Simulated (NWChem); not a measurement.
|  | SMILES | formula | geometry optimised at |
|---|---|---|---|
| A | [CH3][Sb]([CH3])[Cl] | C2H6ClSb | PBE0/def2-SVP |
| B | [F][Sn]([CH3])([NH2])[F] | CH5F2NSn | PBE0/def2-SVP |
| C | [F][SnH]([O]C)[F] | CH4F2OSn | PBE0/def2-SVP |
| D | C(=O)=[N][Sn]([F])([F])[F] | CF3NOSn | PBE0/def2-SVP |

Q: Rank by dipole moment, lowest first, as NWChem gives it at PBE0/STO-3G, non-relativistic. Flexible species stand in one conformer each, which need not be the lowest.

A: B (0.17 D), C (0.72 D), D (1.60 D), A (3.15 D)
